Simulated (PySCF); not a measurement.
Gas-phase reaction: F₂O + O ⇌ 2 FO

Method: PySCF energies plus ideal-gas RRHO corrections (1 bar). Table values come from the NASA 1993 polynomials. † marks an energy on the PBE0/def2-TZVP geometry and frequencies; other levels use their own. 6-31G* has spherical d functions here. Open shells (unrestricted): O (multiplicity 3), FO (multiplicity 2); the rest are closed-shell singlets. Spin-orbit splitting is ignored; it lowers the true energy and changes the entropy of O, FO. B3LYP is the form with VWN-RPA correlation. The table's entry may be an old estimate for F₂O, FO (not checked at source).

```csv
level,"ΔH°(298 K), kJ"
table,-56.1
B3LYP/6-31G*,[?]
B3LYP/def2-TZVP†,[?]
HF/6-31G*,[?]
PBE/def2-SVP,[?]
PBE0/def2-TZVP,-71.1
r2SCAN/def2-TZVP†,-73.1
LDA/def2-TZVP†,-99.2
ωB97X-V/def2-TZVP†,-73.8
```

Question: Fill in the missing entries.

Answer: 
- B3LYP/6-31G*, ΔH°(298 K), kJ: -75.0
- B3LYP/def2-TZVP†, ΔH°(298 K), kJ: -74.3
- HF/6-31G*, ΔH°(298 K), kJ: -25.0
- PBE/def2-SVP, ΔH°(298 K), kJ: -94.4
